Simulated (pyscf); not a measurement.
# Routes from `[SiH3][GeH3]` + `[ClH]`

Candidate steps break at most two bonds and form at most two. Each was searched with GFN2-xTB (tblite) first. Single points on ωB97X-D3(BJ)/def2-SVP structures (PySCF, gas phase). Energies: ωB97M-D3(BJ)/def2-TZVP, eV, from the separated reactants, singlet surface; ΔG‡ with ideal gas, 1 atm, RRHO with modes under 100 cm⁻¹ raised to 100, one conformer, R ln 2 for chiral ones without a mode under 150 cm⁻¹.

| products | type | ΔE‡ | ΔE | ΔG‡ 298 K | ΔG‡ 900 K | ν‡ (cm⁻¹) |
|---|---|---|---|---|---|---|
| Cl–SiH₂–GeH₃ + H₂ | four-centre exchange | 1.54 | -0.72 | 1.95 | 2.80 | 881i |
| H₃Si–GeH₂–Cl + H₂ | four-centre exchange | 1.58 | -0.51 | 1.99 | 2.84 | 822i |
| H₃Si–Cl + GeH₄ | four-centre exchange | 1.69 | -0.84 | 2.07 | 2.89 | 941i |
| SiH₄ + Cl–GeH₃ | four-centre exchange | 1.88 | -0.61 | 2.25 | 3.06 | 950i |

Plain bond fissions and candidates not yet searched are not listed, and one of them may be faster. Each barrier is that of the saddle found; lower ones may exist. Elements up to Kr have no core potential and no relativistic terms here.
